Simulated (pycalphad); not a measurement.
An equivalent pycalphad script:

```python
from pycalphad import Database, equilibrium, calculate, variables as v
import numpy as np
db = Database('COST507.tdb')
comps = ['TA', 'TI', 'VA']
phases = ['BCC_A2', 'HCP_A3', 'LIQUID']
eq = equilibrium(db, comps, phases, {v.X('TI'): 0.57, v.T: np.arange(3500, 499, -75), v.P: 101325, v.N: 1}, output=['HM', 'SM'])
```

Source of the numbers: pycalphad with the COST 507 light-alloy database (1999); pressure 1 atm. These are 1990s assessments: newer ones move some temperatures and phases. Amounts are mole fractions of atoms. Kinetics are ignored, which matters at the lower temperatures.

Results at three of the temperatures:

```
T = 2300.00 K, P = 101325 Pa, N = 1 mol of atoms
G = -170196 J/mol, H = 72387 J/mol, S = 105.47 J/(mol K)  (SER reference)
chemical potentials (J/mol): Ta -179954, Ti -162835
phase             fraction      x(Ta)      x(Ti)
BCC_A2              0.7686     0.4648     0.5352
LIQUID              0.2314     0.3145     0.6855
```

```
T = 1250.00 K, P = 101325 Pa, N = 1 mol of atoms
G = -71446 J/mol, H = 32855 J/mol, S = 83.44 J/(mol K)  (SER reference)
chemical potentials (J/mol): Ta -79369, Ti -65469
phase             fraction      x(Ta)      x(Ti)
BCC_A2              1.0000     0.4300     0.5700
```

```
T = 1175.00 K, P = 101325 Pa, N = 1 mol of atoms
G = -65255 J/mol, H = 30666 J/mol, S = 81.63 J/(mol K)  (SER reference)
chemical potentials (J/mol): Ta -72923, Ti -59470
phase             fraction      x(Ta)      x(Ti)
BCC_A2              1.0000     0.4300     0.5700
```

Changes of the phase set, refined by bisection:

```json
[
 {"T (K)": "2436.4", "phases above": "LIQUID", "phases below": "BCC_A2 + LIQUID"},
 {"T (K)": "2268.7", "phases above": "BCC_A2 + LIQUID", "phases below": "BCC_A2"},
 {"T (K)": "890.7", "phases above": "BCC_A2", "phases below": "BCC_A2 + HCP_A3"}
]
```

BCC_A2 is bcc; HCP_A3 is hcp.
